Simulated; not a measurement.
DFT, PBE, plane waves, the program's default PAW files: cubic fluorite HfO2, atoms displaced (Hf32O64), 96 atoms. Basis and mesh were picked for this test and aren't claimed converged.

| Quantity | Result |
|---|---|
| cell | 10.16, 10.16, 10.16 Å; 90, 90, 90° |
| distance to the nearest atom | 2.09 to 2.20 Å |
| task | single point |
| k mesh | 1×1×1 |
| hamiltonian.xc | pbe |
| kind of files | paw |
| scf.occupations.method | fixed |
| scf.initial_density.chi_scale | 0 |
| scf.initial_density.normalization | cell |
| output.forces | true |
| memory maximum (--max-ram) | 200GiB |
| accuracy | medium (default) |
| basis.precision | auto (default) |
| basis.xc_grid | 2 (default) |
| scf.eigensolver.kind | auto (default) |
| scf.mixing.algorithm | auto (default) |
| scf.mixing.preconditioner | auto (default) |
| scf.convergence.dr2_threshold | 1e-06 (default) |
| scf.lower_state_search | light (default) |
| k-points after symmetry | 1 |
| bands at the start | 730 |
| electrons | 1216 |
| plane waves at Γ | 20377 |
| cutoff (eV) | 420 |
| FFT grid | 72×72×72 |
| symmetry operations | 1 |

It runs on a single node (Arm Neoverse V2, 96 cores on 1 socket, no SMT, 1 L3 cache group).

Run on 16 threads, it takes 8.0 s from launch to exit:

```bash
OMP_NUM_THREADS=16 DFT_TIMINGS=1 dft run --backend cpu --threads 16 --max-ram 200GiB --events-out run.ndjson --runs-dir run.runs --progress --plain run.yaml
```

From its output:

```
precision: basis.precision auto
Crystal: 96 atoms, lattice volume = 1048.772 Å³
Basis set: ecut = 420 eV, 20377 PW (Γ), exchange–correlation on 144×144×144 points (8 copies of the dense FFT grid, shifted against one another)
Bands: 730, of which v1, the nominal top of the filled ones, is band 608 counted from 1 (607 counted from 0)
Symmetry: 1 space group operations
k-points: 1
Initial density: superposition of atomic densities (chi_scale 0, normalization cell)
Initial wavefunctions: pseudopotential atomic-orbital guess
Eigensolver: davidson (1 slots, one band per worker (shared LLC: teams do not pay))
Memory: 3.87 GiB modelled of 181.82 GiB budget (scf loop, 2 %)
Memory: 1.14 GiB modelled of 181.82 GiB budget (cold-start seed, 1 %)
Memory: 2.05 GiB modelled of 181.82 GiB budget (energy derivatives, 1 %)
all-band conjugate gradients solve this SCF's bands
preconditioner: auto → Resta
...
── phase timings ───────────────────────
phase                  total
diag                  6.802s
potential             0.270s
density               0.250s
complement_search     0.196s
forces                0.170s
mixing                0.044s
xc_out                0.011s
paw_out               0.009s
energy                0.001s
energy_assemble       0.001s
fermi                 0.000s
hubbard               0.000s
work_function         0.000s
efg                   0.000s
charged_cell          0.000s
Σ                     7.753s
```

Times are wall-clock medians of two to five runs, from launch to exit, with nothing else on the machine. Processes are pinned to neighbouring cores unless said otherwise. The build: release build for Arm (Neoverse V2), one process with threads; another build can shift the numbers. Scratch files lie in a memory file system.

Q: What holds this run back, and which change relieves it on the same cores with the result kept within 1.0 meV/atom in energy, 10 meV/Å in forces (largest component)?

A: The largest part is band solves (diag), 85 % of the time. The iterations made 16675 applications of H to a band, on 1 k-point in 1 slot. One change that relieves it (others may too): going from scf.initial_density.chi_scale = 0, scf.initial_density.normalization = cell to scf.initial_density.chi_scale = not set, scf.initial_density.normalization = not set, the fastest among the values tried that keep the result: 8.0 s to 6.0 s (1.3× as fast). The largest move is in band solves (diag): 6.8 s to 4.9 s. The band solves carry the change: the iterations make 16675 against 11742 applications of H to a band, at 0.41 against 0.42 ms of diag time each. These two results differ by: energy under 0.001 meV/atom, forces (largest component) 0.13 meV/Å. Others tried: scf.initial_density.chi_scale = 0.1, scf.initial_density.normalization = not set (7.4 s).

Keys are those of the program.
